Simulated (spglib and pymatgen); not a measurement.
# LaNiSnH2 structure problem

A powder of LaNiSnH₂ is hexagonal.

Simulated powder pattern, Ag Kα, λ = 0.560885 Å (kinematic, ideal powder, no thermal factors, no anomalous dispersion; the 18 strongest lines at most, above 1 %, up to 2θ = 30°):

```json
[
 {"2θ (°)": "7.41", "I/Imax (%)": "2.1"},
 {"2θ (°)": "8.35", "I/Imax (%)": "3.0"},
 {"2θ (°)": "9.14", "I/Imax (%)": "6.5"},
 {"2θ (°)": "11.18", "I/Imax (%)": "100"},
 {"2θ (°)": "13.93", "I/Imax (%)": "2.7"},
 {"2θ (°)": "14.49", "I/Imax (%)": "52"},
 {"2θ (°)": "14.85", "I/Imax (%)": "16"},
 {"2θ (°)": "16.30", "I/Imax (%)": "1.7"},
 {"2θ (°)": "17.16", "I/Imax (%)": "1.4"},
 {"2θ (°)": "18.34", "I/Imax (%)": "26"},
 {"2θ (°)": "20.81", "I/Imax (%)": "36"},
 {"2θ (°)": "23.45", "I/Imax (%)": "25"},
 {"2θ (°)": "23.91", "I/Imax (%)": "12"},
 {"2θ (°)": "25.24", "I/Imax (%)": "10"},
 {"2θ (°)": "28.07", "I/Imax (%)": "7.2"},
 {"2θ (°)": "29.23", "I/Imax (%)": "6.2"},
 {"2θ (°)": "29.41", "I/Imax (%)": "12"},
 {"2θ (°)": "29.96", "I/Imax (%)": "1.9"}
]
```

Question: Assign Miller indices and find the cell.

Answer: Centring P, a = b = 4.446 Å, c = 8.679 Å, α = β = 90.00°, γ = 120.00°. Lines: 7.41° (0002), 8.35° (1 0 -1 0), 9.14° (1 0 -1 1), 11.18° (1 0 -1 2), 13.93° (1 0 -1 3), 14.49° (1 1 -2 0), 14.85° (0004), 16.30° (1 1 -2 2), 17.16° (2 0 -2 1), 18.34° (2 0 -2 2), 20.81° (1 1 -2 4), 23.45° (2 1 -3 2), 23.91° (1 0 -1 6), 25.24° (3 0 -3 0), 28.07° (2 0 -2 6), 29.23° (2 2 -4 0), 29.41° (3 0 -3 4), 29.96° (0008). The structure behind the pattern has space group P6₃/mmc (No. 194); the lines alone need not fix it.

The structure is the DFT-relaxed one (GGA, GGA+U or r2SCAN) of Materials Project entry mp-24805. Worked out with spglib and pymatgen to 0.01 Å.
